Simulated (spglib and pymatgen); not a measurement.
Film: LiSmS2, R-3m, hexagonal axes (No. 166), a = b = 3.9990 Å, c = 18.5153 Å, α = β = 90.00°, γ = 120.00°.

Substrate: TiO2, P4₂/mnm (No. 136), a = b = 4.5998 Å, c = 2.9592 Å, α = β = γ = 90.00°; face (110).

### Question
How well do low-index faces of LiSmS2 match TiO2 (110)? Give a small common cell within about 3 % in length and 1 % in angle.

### Answer
This is not unique; one that fits is lattice matching after Zur and McGill, cells up to 250 Å², about 3 % in length and 1 % in angle, strain as put on the film; geometry alone, chemistry at the interface ignored.

| film face | film meshes | substrate meshes | area (Å²) | side 1 (Å) | side 2 (Å) | angle (°) | strain 1 (%) | strain 2 (%) |
|---|---|---|---|---|---|---|---|---|
| (001) | none | – | – | – | – | – | – | – |
| (100) | none | – | – | – | – | – | – | – |
| (110) | none | – | – | – | – | – | – | – |
| (012) | 3 | 4 | 77.0 | 6.51 | 11.84 | 90.0 | -1.3 | -1.3 |

TiO2: Structure: Materials Project mp-2657, relaxed with DFT.

Structure: Materials Project mp-1222296, relaxed with DFT. Analysis: spglib and pymatgen, 0.01 Å.
